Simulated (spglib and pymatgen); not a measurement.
Simulated powder pattern, Cu Kα, λ = 1.54184 Å (kinematic, ideal powder, no thermal factors, no anomalous dispersion; the 14 strongest lines at most, above 1 %, up to 2θ = 90°):

```csv
2θ (°),I/Imax (%)
7.77,29
22.74,34
23.19,17
23.44,19
26.13,45
34.78,100
39.58,12
39.66,98
41.32,20
46.59,18
53.76,28
57.28,23
68.84,25
71.98,16
```

Problem. Pick the candidate that matches the pattern.
A) NaAsF6, R-3, hexagonal axes (No. 148), a = b = 5.0966 Å, c = 14.1219 Å, α = β = 90.00°, γ = 120.00°
B) NaCdF3, R3c, hexagonal axes (No. 161), a = b = 5.7262 Å, c = 14.9765 Å, α = β = 90.00°, γ = 120.00°
C) NaCd4As3, R-3m, hexagonal axes (No. 166), a = b = 4.5447 Å, c = 34.1504 Å, α = β = 90.00°, γ = 120.00°
D) NaMnAs, P4/nmm, origin choice 1 (No. 129), a = b = 4.1328 Å, c = 7.0021 Å, α = β = γ = 90.00°

Solution. C, NaCd4As3, R-3m, hexagonal axes (No. 166), a = b = 4.5447 Å, c = 34.1504 Å, α = β = 90.00°, γ = 120.00°

Other candidates: NaAsF6, DFT-relaxed, Materials Project mp-1079088; NaCdF3, DFT-relaxed, Materials Project mp-4360; NaMnAs, DFT-relaxed, Materials Project mp-20612.

Coordinates from mp-1078578 of the Materials Project (computed, not measured). Analysis: spglib and pymatgen, 0.01 Å.
